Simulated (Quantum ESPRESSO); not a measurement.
```
CELL_PARAMETERS angstrom
      0.00000     5.06673     5.06673
      5.06673     0.00000     5.06673
      5.06673     5.06673     0.00000
ATOMIC_POSITIONS crystal
  Tl 0.25000 0.25000 0.25000
  Tl 0.75000 0.75000 0.75000
  Te 0.00000 0.00000 0.00000
  Cl 0.74910 0.25090 0.74910
  Cl 0.25090 0.74910 0.25090
  Cl 0.74910 0.25090 0.25090
  Cl 0.25090 0.74910 0.74910
  Cl 0.74910 0.74910 0.25090
  Cl 0.25090 0.25090 0.74910
```
The cell comes from the Materials Project (a computed structure). It is Tl2TeCl6 in Fm-3m; whether this form has been observed was not checked. Stability against distortions was not tested. Forces on the atoms reach 0.17 eV/Å at this level.

A lattice sum over point charges, one formal value an element (Tl +1, Te +4, Cl -1), with no Sternheimer factor, costs far less than a self-consistent run. Taken along the main axis of each site's self-consistent tensor, it gives:

```tsv
site	V along that axis, point charges (a.u.)
Cl (atoms 4, 5, 6, 7, 8, 9)	0.048
```

Q: How do the values of a PBE PAW density (pw.x of a modified build of Quantum ESPRESSO, JTH datasets) with the all-electron reconstruction of Petrilli and co-workers compare?

A: 
| site | Vzz, PAW (a.u.) | PAW over point charges |
|---|---|---|
| Cl | 1.510 | 31 |
  Cores are frozen. Against all-electron runs on small test molecules, this scheme's |Vzz| missed by −3 to −9 % on Cl.
